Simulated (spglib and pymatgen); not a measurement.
Space group P2₁3 (No. 198); a = 5.323 Å, b = 5.323 Å, c = 5.323 Å, α = 90.00°, β = 90.00°, γ = 90.00°

```tsv
atom	site	symmetry	x	y	z
Hg	4a	.3.	0.1564	0.1564	0.1564
Pd	4a	.3.	0.8474	0.8474	0.8474
```

Question: Which lines does a powder of this crystal give with Cu Kα radiation (λ = 1.54184 Å)?

Answer: Simulated powder pattern, Cu Kα, λ = 1.54184 Å (kinematic, ideal powder, no thermal factors, no anomalous dispersion; the 30 strongest lines at most, above 1 %, up to 2θ = 90°):

| 2θ (°) | I/Imax (%) | hkl |
|---|---|---|
| 23.64 | 8.7 | (110) |
| 29.05 | 14 | (111) |
| 33.67 | 15 | (200) |
| 37.79 | 100 | (210)+(201) |
| 41.55 | 48 | (211) |
| 48.36 | 1.5 | (220) |
| 51.50 | 11 | (221) |
| 54.51 | 4.0 | (301)+(310) |
| 57.41 | 9.2 | (311) |
| 60.22 | 1.6 | (222) |
| 62.95 | 4.5 | (320)+(302) |
| 65.62 | 38 | (312)+(321) |
| 70.80 | 6.8 | (400) |
| 73.33 | 9.0 | (410)+(322) |
| 75.82 | 4.7 | (411)+(330) |
| 78.29 | 11 | (331) |
| 80.73 | 2.6 | (420)+(402) |
| 83.16 | 13 | (421)+(412) |
| 85.57 | 1.2 | (332) |

Coordinates from mp-8675 of the Materials Project (computed, not measured). (spglib and pymatgen; tolerance 0.01 Å.)
